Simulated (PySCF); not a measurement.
Gas-phase reaction: (CH3)2S + CS2 ⇌ C3H6 (propylene) + 3 S

Method: PySCF energies plus ideal-gas RRHO corrections (1 bar). † marks an energy on the PBE0/def2-TZVP geometry and frequencies; other levels use their own. MP2 freezes the core. 6-31G* has spherical d functions here. Open shells (unrestricted): S (multiplicity 3); the rest are closed-shell singlets. Spin-orbit splitting is ignored; it lowers the true energy and changes the entropy of S. B3LYP is the form with VWN-RPA correlation. MP2 isn't extrapolated to the basis-set limit.

| level | ΔH°(298 K), kJ |
|---|---|
| B3LYP/6-31G* | 735 |
| MP2/def2-TZVPP† | 803 |
| PBE/def2-SVP | 837 |
| PBE0/def2-QZVP† | (withheld) |
| PBE0/def2-TZVP | (withheld) |
| ωB97M-V/def2-TZVP† | (withheld) |

Fill in the missing entries.


- PBE0/def2-QZVP†, ΔH°(298 K), kJ: 790
- PBE0/def2-TZVP, ΔH°(298 K), kJ: 791
- ωB97M-V/def2-TZVP†, ΔH°(298 K), kJ: 797
